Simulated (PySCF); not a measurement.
Gas-phase reaction: 2 MgCl + Cl2 + 2 CCl3F → 2 MgClF + 2 CCl4

Energies from PySCF, thermal terms from the rigid-rotor harmonic-oscillator model, ideal gas at 1 bar. The comparison is the NASA 1993 polynomial table, which mixes measured and estimated data. After a fit of one offset per element over all species, the range-separated, M06-2X, PBE0/def2-QZVP and CCSD(T)/def2-TZVPP enthalpies, where run, lie to one side of the table for MgCl (-24 kJ/mol): a fault of the table's entry, another state or a shared error of the levels is possible; this was not checked at source. † marks an energy on the PBE0/def2-TZVP geometry and frequencies; other levels use their own. CCSD(T) freezes the core. 6-31G* has spherical d functions here. Open shells (unrestricted): MgCl (multiplicity 2); the rest are closed-shell singlets. B3LYP is the form with VWN-RPA correlation. For Mg the outer core is correlated in a valence basis, which is rough. For this reaction the table lies outside the span of B3LYP, CCSD(T), M06-2X, MP2, PBE0, r2SCAN, ωB97M-V, ωB97X-V in their largest bases here; which side is off was not settled. CCSD(T) isn't extrapolated to the basis-set limit; its ΔH°(298 K) is -602.4 kJ in def2-SVP and -594.2 kJ in def2-TZVPP. The harmonic model lacks anharmonicity and excited electronic states, which grow with temperature; levels with a mode under 35 cm⁻¹ are left out. The table's entry may be an old estimate for MgCl, CCl3F, MgClF (not checked at source).

log10 K (1 bar standard state):

| T (K) | table | B3LYP/6-31G* | B3LYP/def2-TZVP† | BLYP/def2-TZVP† | CCSD(T)/def2-SVP† |
|---|---|---|---|---|---|
| 500 | 62.1 | 50.4 | 50.6 | 49.8 | 54.7 |
| 600 | 50.4 | 40.7 | 40.9 | 40.2 | 44.3 |
| 1400 | 17.1 | 13.2 | 13.3 | 13.0 | 14.8 |
| 2000 | 9.7 | 7.1 | 7.2 | 7.0 | 8.2 |
| 2500 | 6.2 | 4.3 | 4.4 | 4.3 | 5.2 |
Ten kJ in ΔG° is worth 1.04 decades in K at 500 K and 0.21 at 2500 K.
